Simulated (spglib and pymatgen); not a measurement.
The cell below is in an arbitrary setting: basis, origin, orientation and order of atoms are not standard.

```xyz
10
Lattice="7.8446 7.8446 0.0000 7.8446 0.0000 3.6559 0.0000 0.0000 -3.6559" Properties=species:S:1:pos:R:3 pbc="T T T"
Pb     7.9742     3.2047     1.1606
Pb    11.8965     7.1270     1.1606
Pd     1.1077     0.2604    -2.4953
Pd     5.0300     2.2266     1.1606
Pd     6.9961     6.1489    -2.4953
Pd    10.9184     4.1827     1.1606
Tb     9.3284     5.7728    -0.6673
Tb     5.4061     4.5589    -0.6673
Tb     2.6977     1.8505    -0.6673
Tb     6.6200     0.6366    -0.6673
```

Question: Reduce this cell to its standard setting and name the space group.

Answer: Tetragonal, point group 4/mmm, Pearson symbol tP10; the primitive cell holds 10 atoms. Sites, in one of the equivalent choices of origin:

Space group P4/mbm (No. 127); a = b = 7.8446 Å, c = 3.6559 Å, α = β = γ = 90.00°

```json
[
 {"atom": "Tb", "site": "4h", "symmetry": "m.2m", "x": "0.1726", "y": "0.3274", "z": "0.5000"},
 {"atom": "Pd", "site": "4g", "symmetry": "m.2m", "x": "0.3753", "y": "0.1247", "z": "0.0000"},
 {"atom": "Pb", "site": "2a", "symmetry": "4/m..", "x": "0.0000", "y": "0.0000", "z": "0.0000"}
]
```

Coordinates from mp-31087 of the Materials Project (computed, not measured). Worked out with spglib and pymatgen to 0.01 Å.
